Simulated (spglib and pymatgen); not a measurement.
# Ca(TmS₂)₂ structure problem

Space group Pnma (No. 62); a = 12.8212 Å, b = 3.8479 Å, c = 12.9982 Å, α = β = γ = 90.00°

```json
[
 {"atom": "Ca", "site": "4c", "symmetry": ".m.", "x": "0.3688", "y": "0.2500", "z": "0.4166"},
 {"atom": "Tm", "site": "4c", "symmetry": ".m.", "x": "0.1068", "y": "0.2500", "z": "0.5832"},
 {"atom": "Tm", "site": "4c", "symmetry": ".m.", "x": "0.1471", "y": "0.2500", "z": "0.2021"},
 {"atom": "S", "site": "4c", "symmetry": ".m.", "x": "0.2175", "y": "0.2500", "z": "0.7616"},
 {"atom": "S", "site": "4c", "symmetry": ".m.", "x": "0.2583", "y": "0.2500", "z": "0.0267"},
 {"atom": "S", "site": "4c", "symmetry": ".m.", "x": "0.0309", "y": "0.7500", "z": "0.1185"},
 {"atom": "S", "site": "4c", "symmetry": ".m.", "x": "0.0340", "y": "0.2500", "z": "0.3821"}
]
```

Task: Which reflections appear in the electron diffraction pattern down [010]?

Result: one of each Friedel pair, out to 0.28 1/Å (kinematic intensities, thin crystal, no double diffraction; above 0.5 % of the strongest):

```csv
hkl,g (1/Å),d (Å),I (%)
101,0.110,9.128,0.9
1 0 -1,0.110,9.128,0.9
200,0.156,6.411,1.1
102,0.173,5.797,23
1 0 -2,0.173,5.797,23
201,0.174,5.749,1.4
2 0 -1,0.174,5.749,1.4
202,0.219,4.564,6.2
2 0 -2,0.219,4.564,6.2
103,0.244,4.105,11
1 0 -3,0.244,4.105,11
301,0.246,4.060,2.7
3 0 -1,0.246,4.060,2.7
203,0.279,3.590,100
2 0 -3,0.279,3.590,100
```

Coordinates from mp-1194132 of the Materials Project (computed, not measured). (spglib and pymatgen; tolerance 0.01 Å.)
